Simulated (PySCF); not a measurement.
Gas-phase reaction: H2CSiH2 + C3H4 (allene) → H3SiCCH + 2 CH2

Computed with PySCF and rigid-rotor harmonic-oscillator thermochemistry at 1 bar. † marks an energy on the PBE0/def2-TZVP geometry and frequencies. MP2 and CCSD(T) freeze the core. Open shells (unrestricted): CH2 (multiplicity 3); the rest are closed-shell singlets. H2CSiH2: computed as isolated molecules; such fragments, hydroxides, amides, oligomers or adducts are transient or little studied in the gas. MP2 isn't extrapolated to the basis-set limit; its ΔH°(298 K) is 592.1 kJ in def2-SVP and 617.8 kJ in def2-TZVPP. CCSD(T) isn't extrapolated to the basis-set limit; its ΔH°(298 K) is 600.0 kJ in def2-SVP and 614.2 kJ in def2-TZVPP. The harmonic model lacks anharmonicity and excited electronic states, which grow with temperature; levels with a mode under 35 cm⁻¹ are left out.

| level | ΔE electronic, kJ | ΔH°(298 K), kJ | ΔS°(298 K), J/K | ΔG°(600 K), kJ |
|---|---|---|---|---|
| CCSD(T)/def2-SVP† | 635 | 600 | 171 | 495 |
| HF/def2-TZVP† | 369 | 334 | 171 | 229 |
| MP2/def2-TZVPP† | 653 | 618 | 171 | 513 |
| PBE0/def2-SVP† | 679 | 644 | 171 | 539 |
| r2SCAN/def2-TZVP† | 640 | 605 | 171 | 500 |
| LDA/def2-TZVP† | 827 | 792 | 171 | 687 |
| ωB97M-V/def2-TZVP† | 679 | 644 | 171 | 539 |
ΔH° is lowest at HF/def2-TZVP† and highest at LDA/def2-TZVP†. No reference value is set beside these.
